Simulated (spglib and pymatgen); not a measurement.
A powder of BaPr2FeS5 is tetragonal.

Simulated powder pattern, Ag Kα, λ = 0.560885 Å (kinematic, ideal powder, no thermal factors, no anomalous dispersion; the 18 strongest lines at most, above 1 %, up to 2θ = 30°):

```csv
2θ (°),I/Imax (%)
7.44,18
9.36,38
9.39,71
9.51,31
11.46,24
11.53,100
12.82,45
14.91,20
14.97,37
15.98,16
16.44,19
16.92,19
17.88,16
18.16,17
18.21,18
20.54,16
23.06,16
23.07,18
```

### Question
Index the lines and give the lattice centring and cell parameters.

### Answer
Centring I, a = b = 7.946 Å, c = 13.532 Å, α = β = γ = 90.00°. Lines: 7.44° (112), 9.36° (211), 9.39° (202), 9.51° (004), 11.46° (220), 11.53° (213), 12.82° (310), 14.91° (224), 14.97° (215), 15.98° (314), 16.44° (206), 16.92° (402), 17.88° (332), 18.16° (420), 18.21° (413), 20.54° (424), 23.06° (318), 23.07° (523). The structure behind the pattern has space group I4/mcm (No. 140); the lines alone need not fix it.

Coordinates from mp-10912 of the Materials Project (computed, not measured). Analysis: spglib and pymatgen, 0.01 Å.
